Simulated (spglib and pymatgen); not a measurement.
A powder of Mg$_{3}$MnNi$_{3}$O$_{8}$ is trigonal.

Simulated powder pattern, Cu Kα, λ = 1.54184 Å (kinematic, ideal powder, no thermal factors, no anomalous dispersion; the 18 strongest lines at most, above 1 %, up to 2θ = 90°):

```json
[
 {"2θ (°)": "18.15", "I/Imax (%)": "56"},
 {"2θ (°)": "21.04", "I/Imax (%)": "3.7"},
 {"2θ (°)": "35.12", "I/Imax (%)": "3.9"},
 {"2θ (°)": "35.22", "I/Imax (%)": "15"},
 {"2θ (°)": "35.43", "I/Imax (%)": "7.1"},
 {"2θ (°)": "36.77", "I/Imax (%)": "31"},
 {"2θ (°)": "37.17", "I/Imax (%)": "10"},
 {"2θ (°)": "42.84", "I/Imax (%)": "100"},
 {"2θ (°)": "46.71", "I/Imax (%)": "4.4"},
 {"2θ (°)": "56.48", "I/Imax (%)": "3.7"},
 {"2θ (°)": "56.62", "I/Imax (%)": "5.7"},
 {"2θ (°)": "61.92", "I/Imax (%)": "28"},
 {"2θ (°)": "62.46", "I/Imax (%)": "27"},
 {"2θ (°)": "74.23", "I/Imax (%)": "4.7"},
 {"2θ (°)": "74.48", "I/Imax (%)": "9.3"},
 {"2θ (°)": "74.97", "I/Imax (%)": "4.6"},
 {"2θ (°)": "78.22", "I/Imax (%)": "13"},
 {"2θ (°)": "79.20", "I/Imax (%)": "4.0"}
]
```

### Question
Assign Miller indices and find the cell.

### Answer
Centring R, a = b = 5.995 Å, c = 14.513 Å, α = β = 90.00°, γ = 120.00°. Lines: 18.15° (1 0 -1 1), 21.04° (0 1 -1 2), 35.12° (0 2 -2 1), 35.22° (1 1 -2 3), 35.43° (0 1 -1 5), 36.77° (2 0 -2 2), 37.17° (0006), 42.84° (0 2 -2 4), 46.71° (2 1 -3 1), 56.48° (0 3 -3 3)+(3 0 -3 3), 56.62° (1 2 -3 5), 61.92° (2 2 -4 0), 62.46° (2 0 -2 8), 74.23° (0 4 -4 2), 74.48° (2 2 -4 6), 74.97° (0 2 -2 10), 78.22° (4 0 -4 4), 79.20° (0 0 0 12). The structure behind the pattern has space group R-3m, hexagonal axes (No. 166); the lines alone need not fix it.

Coordinates from mp-1222170 of the Materials Project (computed, not measured). (spglib and pymatgen; tolerance 0.01 Å.)
